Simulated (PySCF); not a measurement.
Gas-phase reaction: W2O6 + 6 F2 → 2 WF6 + 2 O3

Method: PySCF energies plus ideal-gas RRHO corrections (1 bar). † marks an energy on the PBE0/def2-TZVP geometry and frequencies; other levels use their own. MP2 freezes the core. All species are closed-shell singlets. W: scalar-relativistic def2 core potential, no spin-orbit coupling. W2O6: computed as isolated molecules; such fragments, hydroxides, amides, oligomers or adducts are transient or little studied in the gas. MP2 isn't extrapolated to the basis-set limit. Strong static correlation: O3.

```
level               ΔH°(298 K), kJ
------------------  --------------
BLYP/def2-TZVP†              -2049
M06-2X/def2-TZVP†                …
MP2/def2-SVP†                -2038
PBE/def2-TZVP†               -2093
PBE0/def2-QZVP†              -2101
PBE0/def2-SVP†               -2149
PBE0/def2-TZVP                   …
r2SCAN/def2-TZVP†                …
LDA/def2-TZVP†                   …
ωB97M-V/def2-TZVP†           -2056
```

Complete the blanks.


- M06-2X/def2-TZVP†, ΔH°(298 K), kJ: -2012
- PBE0/def2-TZVP, ΔH°(298 K), kJ: -2070
- r2SCAN/def2-TZVP†, ΔH°(298 K), kJ: -2178
- LDA/def2-TZVP†, ΔH°(298 K), kJ: -2310
